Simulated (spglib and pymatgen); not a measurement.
# YFe$_{5}$ structure problem

A powder of YFe$_{5}$ is hexagonal.

Simulated powder pattern, Co Kα, λ = 1.79026 Å (kinematic, ideal powder, no thermal factors, no anomalous dispersion; the 18 strongest lines at most, above 1 %, up to 2θ = 90°):

| 2θ (°) | I/Imax (%) |
|---|---|
| 23.19 | 4.8 |
| 26.42 | 1.1 |
| 35.44 | 29 |
| 40.75 | 27 |
| 47.41 | 34 |
| 49.22 | 100 |
| 54.40 | 25 |
| 55.09 | 20 |
| 70.14 | 11 |
| 70.74 | 7.9 |
| 74.18 | 4.6 |
| 75.00 | 17 |
| 80.32 | 23 |
| 88.27 | 19 |

Question: What lattice and cell parameters give these lines?

Answer: Centring P, a = b = 5.1419 Å, c = 3.9168 Å, α = β = 90.00°, γ = 120.00°. Lines: 23.19° (1 0 -1 0), 26.42° (0001), 35.44° (1 0 -1 1), 40.75° (1 1 -2 0), 47.41° (2 0 -2 0), 49.22° (1 1 -2 1), 54.40° (0002), 55.09° (2 0 -2 1), 70.14° (1 1 -2 2), 70.74° (2 1 -3 1), 74.18° (3 0 -3 0), 75.00° (2 0 -2 2), 80.32° (3 0 -3 1), 88.27° (2 2 -4 0). The structure behind the pattern has space group P6/mmm (No. 191); the lines alone need not fix it.

The structure is the DFT-relaxed one (GGA, GGA+U or r2SCAN) of Materials Project entry mp-11385. Analysis: spglib and pymatgen, 0.01 Å.
